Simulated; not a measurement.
Spin states of [C2H6ClSi]+, started from a rough xTB geometry. Each multiplicity (1, 3) was relaxed separately from this start (or a copy with other small noise):

```xyz
10

C     -1.5666    -0.5003     0.0737
Si    -0.0646     0.6285    -0.1087
C      1.6558    -0.0413     0.0060
Cl    -0.3998     2.5812    -0.3590
H     -2.0053    -0.4308     1.0154
H     -1.3742    -1.5283    -0.1202
H     -2.3473    -0.2229    -0.6291
H      2.3073     0.3352    -0.8254
H      2.1036     0.3047     0.9283
H      1.6910    -1.1260     0.0190
```

Charge 1. Energies are electronic, without zero-point terms. Only these multiplicities were tried. The multiplicity alone is fixed; the spatial state is the one that the search reached.

Problem. Give the order of the spin states from PBE0/def2-TZVP (unrestricted).

Solution. Singlet < triplet. The singlet lies lowest; the triplet follows 75.0 kcal/mol above it.

```tsv
state	ΔE (kcal/mol)	<S²>	point group	bonding	Hessian
singlet	0.0	0.00	C1	same bonds	very flat minimum (lowest mode 12 cm⁻¹; its symmetry is not resolved)
triplet	75.0	2.01	C1	same bonds	minimum
```

- singlet: Bond lengths (Å): C1–Si2 1.817, C1–H5 1.099, C1–H6 1.094, C1–H7 1.091, Si2–C3 1.817, Si2–Cl4 1.973, C3–H8 1.099, C3–H9 1.093 (the first ones only); angles (°): Si2–C1–H5 108.0, Si2–C1–H6 110.3, Si2–C1–H7 111.9, H5–C1–H6 107.3, H5–C1–H7 108.4, H6–C1–H7 110.7, C1–Si2–C3 124.9, C1–Si2–Cl4 117.9 (the first ones only).
- triplet: Distances (Å): C1–Si2 2.063, C1–H5 1.087, C1–H6 1.087, C1–H7 1.096, Si2–C3 1.945, Si2–Cl4 2.001, C3–H8 1.099, C3–H9 1.089 (the first ones only); angles (°): Si2–C1–H5 107.4, Si2–C1–H6 105.2, Si2–C1–H7 94.0, H5–C1–H6 116.0, H5–C1–H7 115.2, H6–C1–H7 115.6, C1–Si2–C3 93.5, C1–Si2–Cl4 105.9 (the first ones only).
